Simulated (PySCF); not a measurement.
Gas-phase reaction: GeCl₄ + 2 HCl → GeH₂Cl₂ + 4 Cl

Method: PySCF energies plus ideal-gas RRHO corrections (1 bar). † marks an energy on the PBE0/def2-TZVP geometry and frequencies; other levels use their own. CCSD(T) freezes the core. 6-31G* has spherical d functions here. Open shells (unrestricted): Cl (multiplicity 2, electronic degeneracy 6); the rest are closed-shell singlets. Spin-orbit splitting is ignored; it lowers the true energy and changes the entropy of Cl. B3LYP is the form with VWN-RPA correlation. Ge: all electrons, no relativistic terms. CCSD(T) isn't extrapolated to the basis-set limit; its ΔH°(298 K) is 859.1 kJ in def2-SVP and 931.8 kJ in def2-TZVPP. The harmonic model lacks anharmonicity and excited electronic states, which grow with temperature; levels with a mode under 35 cm⁻¹ are left out.

| level | ΔE electronic, kJ | ΔH°(298 K), kJ | ΔS°(298 K), J/K | ΔG°(2000 K), kJ |
|---|---|---|---|---|
| B3LYP/6-31G* | 856 | 855 | 250 | 346 |
| BLYP/def2-TZVP† | 904 | 903 | 251 | 391 |
| CCSD(T)/def2-SVP† | 860 | 859 | 251 | 347 |
| CCSD(T)/def2-TZVPP† | 933 | 932 | 251 | 420 |
| M06-2X/def2-TZVP† | 978 | 977 | 251 | 465 |
| PBE/def2-SVP | 975 | 973 | 249 | 466 |
| PBE0/def2-TZVP | 958 | 957 | 251 | 445 |
| LDA/def2-TZVP† | 1143 | 1142 | 251 | 630 |
| ωB97X-V/def2-TZVP† | 960 | 958 | 251 | 447 |
ΔH° is lowest at B3LYP/6-31G* and highest at LDA/def2-TZVP†. No reference value is set beside these.
